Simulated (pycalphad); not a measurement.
CALPHAD calculation (pycalphad, COST 507 light-alloy database (1999)), 1 atm. The database dates from 1999; later assessments differ in places, in temperatures and in the compounds included. Phase fractions are per mole of atoms.

Problem. Give the equilibrium state of Zn-36Cr (at.%) at 500 K.

Solution. CRZN13, fraction 0.689, with 7.1 Cr at.%; bcc, fraction 0.311, with >99.99 Cr at.%.

Problem. Give the equilibrium state of Zn-36Cr (at.%) at 1050 K.

Solution. liquid, fraction 0.659, with 2.8 Cr at.%; bcc, fraction 0.341, with >99.99 Cr at.%.

Database names, with the compositions (at.%) that they take in these runs: CRZN13: Zn 93 Cr 7.
